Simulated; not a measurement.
# How far to go with shifted k-point meshes: Si2Ru (P4mm, 3 atoms in the cell)

```yaml
crystal:
  lattice:
    - [2.88863, 0.00000, 0.00000]
    - [0.00000, 2.88863, 0.00000]
    - [0.00000, 0.00000, 5.29526]
  atoms:
    - { symbol: Si, position: [0.50000, 0.50000, 0.72995] }
    - { symbol: Si, position: [0.50000, 0.50000, 0.27949] }
    - { symbol: Ru, position: [0.00000, 0.00000, 0.00000] }
```

Computed with LDA (PW92), default PAW files made with PBE (plane waves).

Base settings: basis.ecutwfc = 420 eV; kpoints.mp_grid.grid = 11 11 6; hamiltonian.xc = lda; hamiltonian.pseudopotentials = {kind: paw} (the program's default PAW files); scf.occupations.method = fermi_dirac; scf.occupations.width = 0.1 eV.

In this ladder: kpoints.mp_grid.shift = 0.5 0.5 0.5.

Only quantities that move along the ladder and can be compared are tabulated.

The count of work is k-points × plane waves × bands × iterations; it is no time. Core times come from one kind of shared machine, to one figure; runs under 30 s give none.

The starting cell comes from a database of computed structures (which also holds hypothetical and non-ambient phases and stackings), without a prior relaxation at this level. Its lattice was rescaled by up to half a per cent. One atom was moved a little off its site on purpose. Spin polarisation is off. In the base run, with a pressure of about -9 GPa the cell is away from its equilibrium volume at this level. The program's pressure includes its estimate of the finite-basis (Pulay) stress.

| kpoints.mp_grid.grid | free energy less the last step's (meV/atom) | pressure (GPa) | largest difference of a force vector from the last step's (eV/Å) | count of work / last | core time / last (rough) |
|---|---|---|---|---|---|
| 2 2 1 | 256.36 | -16.86 | 1.332 | 0.00061 | – |
| 2 2 2 | 158.50 | -12.20 | 0.863 | 0.00061 | – |
| 3 3 2 | -73.35 | -7.80 | 0.014 | 0.0018 | – |
| 4 4 2 | 19.11 | -10.25 | 0.050 | 0.0018 | – |
| 5 5 3 | -1.92 | -9.62 | 0.127 | 0.0063 | – |
| 6 6 4 | 1.00 | -8.65 | 0.030 | 0.0063 | – |
| 7 7 4 | -2.38 | -8.94 | 0.022 | 0.011 | – |
| 8 8 5 | 0.49 | -9.23 | 0.016 | 0.016 | – |
| 9 9 5 | -1.49 | -9.07 | 0.006 | 0.024 | – |
| 10 10 6 | 0.14 | -8.85 | 0.004 | 0.024 | – |
| 11 11 6 | 1.10 | -9.02 | 0.006 | 0.033 | – |
| 12 12 7 | -0.02 | -9.05 | 0.001 | 0.044 | – |
| 13 13 7 | -0.09 | -8.90 | 0.003 | 0.059 | – |
| 15 15 8 | -0.04 | -9.00 | 0.000 | 0.076 | – |
| 16 16 9 | -0.03 | -9.02 | 0.003 | 0.095 | – |
| 18 18 10 | 0.08 | -8.97 | 0.001 | 0.12 | – |
| 20 20 11 | -0.03 | -8.97 | 0.000 | 0.17 | – |
| 22 22 12 | 0.00 | -8.98 | 0.001 | 0.21 | – |
| 25 25 14 | 0.00 | -8.97 | 0.000 | 0.34 | 0.2 |
| 27 27 15 | 0.00 | -8.98 | 0.000 | 0.44 | 0.3 |
| 30 30 17 | 0.00 | -8.98 | 0.000 | 0.57 | 0.4 |
| 33 33 18 | 0.00 | -8.98 | 0.000 | 0.72 | 0.5 |
| 37 37 20 | 0.00 | -8.98 | 0.000 | 1.0 | 1 |

Coarsest kpoints.mp_grid.grid that holds the pressure within 0.5 GPa of the last step, with all finer ones: 6 6 4, at 0.0063 of the last step's count of work; the step before is off by 0.64 GPa.

Coarsest kpoints.mp_grid.grid that holds the free energy within 5 meV/atom of the last step, with all finer ones: 5 5 3, at 0.0063 of the last step's count of work; the step before is off by 19 meV/atom.

Coarsest kpoints.mp_grid.grid that holds the forces within 0.005 eV/Å of the last step, with all finer ones: 12 12 7, at 0.044 of the last step's count of work; the step before is off by 0.006 eV/Å.

Keys are those of the program.
